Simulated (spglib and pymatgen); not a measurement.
**Dy8Ga3Co: one structure**

An unreduced description of a crystal follows.

```
Dy8Ga3Co
1.0
    0.77412     2.07099   -11.97897
    3.80101     7.31543     5.70624
    1.29756    -9.58995     2.62176
Co Dy Ga
2 16 6
Cartesian
  1.58746   3.12402  -9.66981
  2.91521  -4.68380  -0.54447
  1.60235   2.17638  -3.90241
  3.86766   4.82817  -4.56503
  4.63055  -2.96025   4.91143
  5.64305   0.02609  -3.83731
  2.46832  -0.78750  -5.24206
  3.67420  -3.76315  -6.79303
  2.65009  -5.76205  -4.35711
  4.16629   2.02419   4.20206
  3.43451   5.70256  -1.15189
  4.96802  -1.30096  -0.87733
  2.35469  -6.17874   1.74533
  2.27446  -2.79102  -2.54439
  3.00209   1.20425  -8.15104
  1.84840  -2.43683   0.72234
  4.46174   2.44085  -1.90029
  3.06335   0.97505   0.91037
  4.26750   3.82097   0.95043
  4.92904  -1.06828   2.28708
  2.32963   0.09134  -1.95879
  2.35777  -1.65769  -8.37038
  3.55938   6.81735  -6.91000
  4.22091   1.92811  -5.57335
```

Question: Determine the space group and list the independent atoms.

Answer: Hexagonal, point group 6mm, Pearson symbol hP24; the primitive cell holds 24 atoms. Sites, in one of the equivalent choices of origin:

Space group P6₃mc (No. 186); a = b = 10.0262 Å, c = 6.9181 Å, α = β = 90.00°, γ = 120.00°

```json
[
 {"atom": "Dy", "site": "6c", "symmetry": ".m.", "x": "0.3453", "y": "0.1727", "z": "0.0104"},
 {"atom": "Dy", "site": "2b", "symmetry": "3m.", "x": "0.6667", "y": "0.3333", "z": "0.3276"},
 {"atom": "Dy", "site": "6c", "symmetry": ".m.", "x": "0.0732", "y": "0.5366", "z": "0.2074"},
 {"atom": "Dy", "site": "2a", "symmetry": "3m.", "x": "0.0000", "y": "0.0000", "z": "0.2314"},
 {"atom": "Ga", "site": "6c", "symmetry": ".m.", "x": "0.3268", "y": "0.1634", "z": "0.4602"},
 {"atom": "Co", "site": "2b", "symmetry": "3m.", "x": "0.3333", "y": "0.6667", "z": "0.4445"}
]
```

Structure: Materials Project mp-1191058, relaxed with DFT. By spglib and pymatgen, symprec 0.01 Å.
